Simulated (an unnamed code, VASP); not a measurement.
# GaBiN2: VASP beside the unnamed code

Aim: how closely do two programs agree when they are given the same cell, functional and k mesh? The cell is invented: As first built, before any earlier steps moved the atoms: it takes the InGaN2 structure with some of its atoms replaced by other elements, volume scaled by an estimate. It may not be a known or stable phase. The cell comes out of the VASP series on this material, whose earlier steps may have relaxed, scaled or displaced it; both programs get it as it stands.

Program: the unnamed code. Level of theory: plane waves, with VASP 6.6.1 beside it; band structure at HSE06. Results are calculated unless marked as measured.

### 1. Set-up

The structure is trigonal, space group P3m1 (No. 156). The conventional cell has a = 3.370 Å, b = 3.370 Å, c = 6.492 Å, α = 90.00°, β = 90.00°, γ = 120.00°. Nearest to Bi lie 4 N at 2.27 to 2.85 Å. Ga has 4 N at 1.99 to 2.05 Å nearest. Nearest to N lie 1 Ga at 2.05 Å and 3 Bi at 2.27 Å. N has 3 Ga at 1.99 Å and 1 Bi at 2.85 Å nearest. As first built, before any earlier steps moved the atoms: sites of the InGaN2 structure (space group 156) filled with other elements, volume scaled by an estimate. Farther neighbours and most contacts between anions are not listed.

As a file:

```xyz
4
Lattice="3.3695 0.0000 0.0000 -1.6848 2.9181 0.0000 0.0000 0.0000 6.4921" Properties=species:S:1:pos:R:3 pbc="T T T"
Bi    0.0000    0.0000    0.0085
Ga    1.6848    0.9727    3.2249
N     1.6848    0.9727    1.1779
N     0.0000    0.0000    3.6493
```

### 2. VASP: band structure, HSE06

Levels along a path test the potential and the projectors away from the mesh points.

Lines of VASP's logs that name or quote its potential files are left out.

INCAR reads:

```
SYSTEM = GaBiN2
PREC = Accurate
ENCUT = 520
EDIFF = 1E-06
NELM = 100
ISMEAR = 0
SIGMA = 0.05
LREAL = .FALSE.
ALGO = Normal
LHFCALC = .TRUE.
AEXX = 0.25
GGA = PE
HFSCREEN = 0.2
LASPH = .TRUE.
NBANDS = 25
PRECFOCK = Fast
LORBIT = 11
LWAVE = .FALSE.
LCHARG = .FALSE.
KPAR = 2
```

POSCAR reads:

```
GaBiN2
1.0
    3.3695016937     -0.0000000108      0.0000000000
   -1.6847503605      2.9180737404      0.0000000000
    0.0000000000      0.0000000000      6.4921449654
Bi Ga N
1 1 2
Direct
    0.0000000000      0.0000000000      0.0013104199
    0.6666666700      0.3333333300      0.4967410997
    0.6666666700      0.3333333300      0.1814348056
    0.0000000000      0.0000000000      0.5621126747
```

KPOINTS reads:

```
Automatic mesh
0
Gamma
5 5 2
0 0 0
```

KPOINTS_OPT reads:

```
Line mode
6
Line-mode
Reciprocal
  0.00000000   0.00000000   0.00000000 GAMMA
  0.50000000   0.00000000   0.00000000 M

  0.50000000   0.00000000   0.00000000 M
  0.33333333   0.33333333   0.00000000 K

  0.33333333   0.33333333   0.00000000 K
  0.00000000   0.00000000   0.00000000 GAMMA

  0.00000000   0.00000000   0.00000000 GAMMA
  0.00000000   0.00000000   0.50000000 A

  0.00000000   0.00000000   0.50000000 A
  0.50000000   0.00000000   0.50000000 L

  0.50000000   0.00000000   0.50000000 L
  0.33333333   0.33333333   0.50000000 H

  0.33333333   0.33333333   0.50000000 H
  0.00000000   0.00000000   0.50000000 A

  0.50000000   0.00000000   0.50000000 L
  0.50000000   0.00000000   0.00000000 M

  0.33333333   0.33333333   0.00000000 K
  0.33333333   0.33333333   0.50000000 H
```

Potentials, in the order of the species: Bi_d, Ga_d and N (PBE family, release 64).

Started as:

```bash
$ mpirun -np 2 vasp_std
```

Numbers of over 12 decimals in the logs are rounded to 6 here.

The log of the run:

```text
[banner, memory and clock lines left out]
running    2 mpi-ranks, on    1 nodes
 distrk:  each k-point on    1 cores,    2 groups
 distr:  one band on    1 cores,    1 groups

 POSCAR found type information on POSCAR BiGaN
 POSCAR found :  3 types and       4 ions
 LDA part: xc-table for (Slater+PW92), standard interpolation
 found WAVECAR, reading the header
 POSCAR, INCAR and KPOINTS ok, starting setup
 FFT: planning ... GRIDC
 FFT: planning ... GRID_SOFT
 FFT: planning ... GRID
 reading WAVECAR
 the WAVECAR file was read successfully
 initial charge from wavefunction
 entering main loop
       N       E                     dE             d eps       ncg     rms          rms(c)
DAV:   1    -0.268359053571E+02   -0.26836E+02   -0.14116E+00   670   0.234E+01    0.907E-01
DAV:   2    -0.268341686943E+02    0.17367E-02   -0.18307E-01   755   0.572E+00    0.606E-01
DAV:   3    -0.268306486187E+02    0.35201E-02   -0.43209E-02   808   0.235E+00    0.415E-01
DAV:   4    -0.268300146251E+02    0.63399E-03   -0.73894E-03   790   0.823E-01    0.223E-01
DAV:   5    -0.268297253320E+02    0.28929E-03   -0.19601E-03   744   0.275E-01    0.100E-01
DAV:   6    -0.268296347503E+02    0.90582E-04   -0.19794E-04   634   0.127E-01    0.591E-02
DAV:   7    -0.268296013132E+02    0.33437E-04   -0.84656E-05   808   0.601E-02    0.375E-02
DAV:   8    -0.268295946207E+02    0.66925E-05   -0.18188E-05   606   0.294E-02    0.235E-02
DAV:   9    -0.268295925450E+02    0.20757E-05   -0.44499E-06   557   0.157E-02    0.141E-02
DAV:  10    -0.268295921634E+02    0.38163E-06   -0.10787E-06   339   0.937E-03
   1 F= -.26829592E+02 E0= -.26829592E+02  d E =-.166224E-12
 Start KPOINTS_OPT (optional k-point list driver)
k-point batch [1-10\54]
       N       E                     dE             ncg
DAV:   1     0.113078143197E+04   -0.86444E+04      508
DAV:   2    -0.264265459186E+04   -0.37734E+04      532
DAV:   3    -0.314983265658E+04   -0.50718E+03      588
DAV:   4    -0.318058752230E+04   -0.30755E+02      633
DAV:   5    -0.318161423195E+04   -0.10267E+01      760
DAV:   6    -0.318164751108E+04   -0.33279E-01      719
DAV:   7    -0.318164837350E+04   -0.86242E-03      728
DAV:   8    -0.318164839337E+04   -0.19870E-04      664
DAV:   9    -0.318164839379E+04   -0.42165E-06      479
[...]
k-point batch [51-54\54]
       N       E                     dE             ncg
DAV:   1     0.913296708294E+04   -0.58318E+04      208
DAV:   2     0.763832629587E+04   -0.14946E+04      224
DAV:   3     0.745373171010E+04   -0.18459E+03      231
DAV:   4     0.744315990724E+04   -0.10572E+02      277
DAV:   5     0.744283246385E+04   -0.32744E+00      296
DAV:   6     0.744282377532E+04   -0.86885E-02      295
DAV:   7     0.744282358335E+04   -0.19197E-03      304
DAV:   8     0.744282357875E+04   -0.46015E-05      272
DAV:   9     0.744282357866E+04   -0.87139E-07      192
```

Hardware: 2 MPI ranks of AMD EPYC 7R43 (Zen 3), shared host.

Parts of OUTCAR (step 2):

```text
ion  position               nearest neighbor table
   1  0.000  0.000  0.001-   3 2.27   3 2.27   3 2.27
   2  0.667  0.333  0.497-   4 1.99   4 1.99   4 1.99   3 2.05
   3  0.667  0.333  0.181-   2 2.05   1 2.27   1 2.27   1 2.27
   4  0.000  0.000  0.562-   2 1.99   2 1.99   2 1.99

  LATTYP: Found a hexagonal cell.
 ALAT       =     3.3695016937
 C/A-ratio  =     1.9267374097

 Subroutine GETGRP returns: Found  6 space group operations
 (whereof  6 operations were pure point group operations)

The static configuration has the point symmetry C_3v.

 Found     10 irreducible k-points:

   k-points           NKPTS =     10   k-points in BZ     NKDIM =     50   number of bands    NBANDS=     25

   dimension x,y,z NGX =    28 NGY =   28 NGZ =   48
   dimension x,y,z NGXF=    56 NGYF=   56 NGZF=   96

   ENCUT  =  520.0 eV  38.22 Ry    6.18 a.u.   6.27  6.27 12.07*2*pi/ulx,y,z

   NELECT =      38.0000    total number of electrons

 k-points in reciprocal lattice and weights: Automatic mesh
   0.00000000  0.00000000  0.00000000       0.020
   0.20000000  0.00000000  0.00000000       0.120
   0.40000000  0.00000000  0.00000000       0.120
   0.20000000  0.20000000  0.00000000       0.120
   0.40000000  0.20000000  0.00000000       0.120
   0.00000000  0.00000000  0.50000000       0.020
   0.20000000  0.00000000  0.50000000       0.120
   0.40000000  0.00000000  0.50000000       0.120
   0.20000000  0.20000000  0.50000000       0.120
   0.40000000  0.20000000  0.50000000       0.120

  exchange ACFDT corr.  =         0.00000000  see jH, gK, PRB 81, 115126

 average (electrostatic) potential at core
       1 -99.2864       2 -55.7831       3 -57.6602       4 -55.9134

 E-fermi :   6.1981

 k-point     1 :       0.0000    0.0000    0.0000
  band No.  band energies     occupation
    ...
     15       3.3779      2.00000
     16       3.3779      2.00000
     17       3.6369      2.00000
     18       5.0389      2.00000
     19       5.0389      2.00000
     20       8.2646      0.00000
     21       9.8932      0.00000
     22      12.2544      0.00000
     23      12.2544      0.00000
     24      15.7007      0.00000
    ...

 k-point     2 :       0.2000    0.0000    0.0000
  band No.  band energies     occupation
    ...
     15       1.9189      2.00000
     16       2.8236      2.00000
     17       3.9542      2.00000
     18       4.4739      2.00000
     19       4.5444      2.00000
     20       8.5915      0.00000
     21      10.0752      0.00000
     22      11.5719      0.00000
     23      12.0042      0.00000
     24      14.3856      0.00000
    ...

 k-point     3 :       0.4000    0.0000    0.0000
  band No.  band energies     occupation
    ...
     15      -0.0354      2.00000
     16       2.0276      2.00000
     17       2.6530      2.00000
     18       3.8365      2.00000
     19       5.1368      2.00000
     20       7.2385      0.00000
     21       9.9814      0.00000
     22      11.5161      0.00000
     23      12.4958      0.00000
     24      13.4618      0.00000
    ...

  energy-cutoff  :      520.00
  volume of cell :       63.83
      direct lattice vectors                 reciprocal lattice vectors
     3.369501694 -0.000000011  0.000000000     0.296779789  0.171345861  0.000000000
    -1.684750361  2.918073740  0.000000000     0.000000001  0.342691820  0.000000000
     0.000000000  0.000000000  6.492144965     0.000000000  0.000000000  0.154032297

 POSITION                                       TOTAL-FORCE (eV/Angst)
 -----------------------------------------------------------------------------------
      0.00000      0.00000      0.00851        -0.000000     -0.000000      1.088032
      1.68475      0.97269      3.22492        -0.000000      0.000000      0.092783
      1.68475      0.97269      1.17790        -0.000000     -0.000000     -0.891952
      0.00000      0.00000      3.64932         0.000000     -0.000000     -0.288863
 -----------------------------------------------------------------------------------
    total drift:                                0.000002      0.000027      0.000778

  FREE ENERGIE OF THE ION-ELECTRON SYSTEM (eV)
  ---------------------------------------------------
  free  energy   TOTEN  =       -26.8295921634 eV

  energy  without entropy=      -26.8295921634  energy(sigma->0) =      -26.82959216

 total charge
# of ion       s       p       d       tot
------------------------------------------
    1        1.621   1.191   9.996  12.808
    2        0.736   0.777  10.145  11.659
    3        1.287   2.356   0.000   3.642
    4        1.234   2.411   0.000   3.645
--------------------------------------------------
tot          4.878   6.736  20.141  31.754

[... 3 further parts left out ...]
```

Spin-orbit coupling is off here; with elements this heavy it splits and shifts levels by tenths of an eV or more.

(Part 1 of 2 ends here.)

[Lines on the potential files, build, host, timing and source positions are cut from VASP's logs without a mark.]

[Logs are printed without paths, hosts, clocks, repeated set-up lines and the standing remarks that a program may print on its own settings, such as how far it seeks lower states.]

[Hosts, paths, dates, database ids (printed as entryN), source tags and the programs' standing remarks are cut or masked in the printed files.]
